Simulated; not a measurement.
HMoO, SMILES [OH][Mo] (connectivity only; charge and spin as stated), neutral, multiplicity 6.

Geometry optimised at PBE-D3(BJ)/def2-TZVPD. The spin state was assumed, not searched. The def2 effective core potentials stand for the cores of Mo; spin–orbit coupling is left out.

Two levels are set side by side: PBE/def2-TZVPD and CAM-B3LYP/def2-TZVPD. Energy differences of separate SCF runs at the same geometry; the states with an electron removed or added have multiplicity 5 and 5. Differences are taken from unrounded values.

```json
[
 {"quantity": "vertical ionisation energy (eV)", "PBE": "7.64"},
 {"quantity": "vertical electron affinity (eV)", "PBE": "0.48"}
]
```

**Question.** These are the PBE values. What does CAM-B3LYP give? (Estimate from the structure and the level; the computed values follow.)

**Answer.** 
| quantity | CAM-B3LYP | PBE minus CAM-B3LYP |
|---|---|---|
| vertical ionisation energy (eV) | 7.63 | 0.01 |
| vertical electron affinity (eV) | 0.65 | -0.16 |
